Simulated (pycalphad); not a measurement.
All values are pycalphad results on the COST 507 light-alloy database (1999) (1 atm), not direct measurements. The database dates from 1999; later assessments differ in places, in temperatures and in the compounds included. The system is extrapolated from its subsystems; higher-order compounds may be missing. Amounts are mole fractions of atoms. Kinetics are ignored, which matters at the lower temperatures.

### Question
Give the equilibrium state of Al-1.366Mg-9.107Cu-2.178Zn (wt.%) at 147 °C.

### Answer
fcc, fraction 0.854, with 0.08 Mg, 0.04 Cu, 0.71 Zn wt.%; ALCU_THETA, fraction 0.088, with no Mg, 54.1 Cu, no Zn wt.%; SPHASE, fraction 0.046, with 17.1 Mg, 44.8 Cu, no Zn wt.%; LAVES_C14, fraction 0.012, with 16.2 Mg, 3.0 Cu, 78.4 Zn wt.%.

### Question
Give the equilibrium state of Al-1.366Mg-9.107Cu-2.178Zn (wt.%) at 567 °C.

### Answer
fcc, fraction 0.733, with 0.80 Mg, 3.0 Cu, 1.6 Zn wt.%; liquid, fraction 0.267, with 2.7 Mg, 23.7 Cu, 3.6 Zn wt.%.

Database names, with the compositions (at.%) that they take in these runs: ALCU_THETA: Al 67 Cu 32; SPHASE: Al 50 Mg 25 Cu 25; LAVES_C14: Zn 50-63 Mg 33 Al 2-10 Cu 1-6. An entry "none" or "no" means that the model of the phase leaves that element out.
